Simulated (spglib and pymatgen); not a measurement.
## GdCl$_{3}$: a form to analyse

```
GdCl3
1.0
    7.45832     0.00000     0.00000
   -3.72916     6.45909     0.00000
    0.00000     0.00000     4.07490
Gd Cl
2 6
Direct
  0.33333   0.66667   0.25000
  0.66667   0.33333   0.75000
  0.39179   0.30222   0.25000
  0.60821   0.69778   0.75000
  0.08957   0.39179   0.75000
  0.91043   0.60821   0.25000
  0.69778   0.08957   0.25000
  0.30222   0.91043   0.75000
```

Q: Give the reciprocal lattice vectors (with 2π) and the volume of the Brillouin zone.

A: rows in 1/Å:
```
0.8424  0.4864  0.0000
0.0000  0.9728  0.0000
0.0000  0.0000  1.5419
```

Zone volume 1.264 Å⁻³.

Q: Reduce the Γ-centred 5×5×8 Monkhorst–Pack mesh by symmetry and time reversal: how many points are left?

A: 25 of 200.

Q: Give a standard band path and its points in this reciprocal basis.

A: Several could match; the one computed here: the path of Hinuma et al. (seekpath, lattice type hP2): Γ–M, M–K, K–Γ, Γ–A, A–L, L–H, H–A, L–M, H–K.

| point | k1 | k2 | k3 |
|---|---|---|---|
| Γ | 0.0000 | 0.0000 | 0.0000 |
| M | 0.5000 | 0.0000 | 0.0000 |
| K | 0.3333 | 0.3333 | 0.0000 |
| A | 0.0000 | 0.0000 | 0.5000 |
| L | 0.5000 | 0.0000 | 0.5000 |
| H | 0.3333 | 0.3333 | 0.5000 |

Coordinates from mp-23265 of the Materials Project (computed, not measured). By spglib and pymatgen, symprec 0.01 Å.
